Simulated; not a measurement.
A thermal frame of InP (zinc blende), cell In32P32, begun in the crystal structure, above the temperature where the real material decomposes or loses its volatile element at ambient pressure [in the run: it stayed crystalline; mean temperature 957 K (target 1000 K); density 4.56 g/cm³, volume +5 % from the start crystal's; mean pressure -0.7 GPa against a target of 0], from MD with r2SCAN at 1000 K. Calculation: r2SCAN (plane waves, PAW).

```json
{
  "plane_wave_cutoff": "500 eV",
  "k-points": "Γ only",
  "Fermi-Dirac width": "0.086 eV",
  "spin": "not polarised; no spin-orbit coupling"
}
```

A check of the k-sampling: on the last frame of the same run a denser mesh moved the r2SCAN forces by 0.026 eV/Å rms, the static pressure by -0.14 GPa and the free energy by -54 meV/atom.

```
CELL_PARAMETERS angstrom
     11.93390     0.00000     0.00000
      0.00000    11.93390     0.00000
      0.00000     0.00000    11.93390
ATOMIC_POSITIONS crystal
  P  0.15839 0.15878 0.34687
  P  0.15345 0.40680 0.12428
  P  0.38071 0.13765 0.11515
  P  0.40051 0.40090 0.37475
  In 0.04741 0.00239 0.99764
  In 0.01073 0.27262 0.23172
  In 0.26099 0.00680 0.26292
  In 0.28529 0.28535 0.00417
  P  0.16880 0.13901 0.90096
  P  0.12960 0.38991 0.62931
  P  0.36303 0.14714 0.61471
  P  0.39695 0.39823 0.88499
  In 0.03005 0.05053 0.47340
  In 0.02075 0.25217 0.77546
  In 0.25638 0.01845 0.74390
  In 0.26932 0.30386 0.49018
  P  0.14273 0.61747 0.39044
  P  0.14120 0.88254 0.15850
  P  0.40483 0.65575 0.13565
  P  0.37767 0.88315 0.38254
  In 0.02614 0.50424 0.99829
  In 0.01642 0.73756 0.27160
  In 0.27583 0.53828 0.24115
  In 0.25078 0.77184 0.02948
  P  0.15458 0.65198 0.87842
  P  0.12665 0.90671 0.62356
  P  0.38321 0.63619 0.61076
  P  0.37904 0.88744 0.88290
  In 0.99379 0.50421 0.49852
  In 0.00317 0.74820 0.73982
  In 0.27419 0.50830 0.74281
  In 0.24983 0.77017 0.50111
  P  0.65161 0.11733 0.40079
  P  0.64889 0.38538 0.12501
  P  0.91768 0.12790 0.12986
  P  0.87347 0.37942 0.36822
  In 0.52085 0.99602 0.00675
  In 0.51239 0.25686 0.26072
  In 0.79554 0.99108 0.27005
  In 0.77435 0.26340 0.99972
  P  0.61692 0.15770 0.89312
  P  0.61460 0.36513 0.64394
  P  0.89372 0.12855 0.62422
  P  0.89218 0.38693 0.86900
  In 0.50710 0.01173 0.51220
  In 0.47345 0.26076 0.73931
  In 0.75367 0.03950 0.76407
  In 0.77212 0.26466 0.52105
  P  0.63932 0.65604 0.38231
  P  0.65393 0.89584 0.12137
  P  0.88694 0.62032 0.13267
  P  0.91621 0.87833 0.38768
  In 0.52491 0.51352 0.01951
  In 0.52668 0.79274 0.25479
  In 0.75320 0.51414 0.26410
  In 0.77603 0.76971 0.99322
  P  0.65292 0.64454 0.88738
  P  0.61015 0.88158 0.64308
  P  0.87544 0.62442 0.61947
  P  0.89327 0.89141 0.86950
  In 0.52783 0.52207 0.51638
  In 0.48799 0.74075 0.74961
  In 0.73237 0.49918 0.75193
  In 0.77348 0.78137 0.50312
```

Problem. Give the forces on atoms 6, 14, 15, 16, 17, 20, 24, 25, 31, 34, 40, 44, 46, 49, 55, 64 (eV/Å), the static pressure (no kinetic part), the Kohn-Sham gap at the supercell's Γ point.

Solution. 
```csv
atom,Fx Fy Fz
In6,1.052 0.826 0.673
In14,0.469 -0.481 -0.967
In15,0.410 -0.346 0.906
In16,-1.230 -1.424 0.519
P17,0.092 0.404 -0.023
P20,1.176 0.679 -0.049
In24,1.364 -0.422 -1.409
P25,-0.957 -0.848 -0.503
In31,-0.855 0.533 0.660
P34,-0.388 -0.519 1.219
In40,0.174 -0.506 0.395
P44,-0.300 0.318 0.345
In46,0.335 -0.614 2.072
P49,0.362 -0.254 0.154
In55,-0.310 0.459 -0.632
In64,-1.299 -0.523 1.084
```
- static pressure (no kinetic part): -1.31 GPa
- Kohn-Sham gap at the supercell's Γ point: 0.58 eV
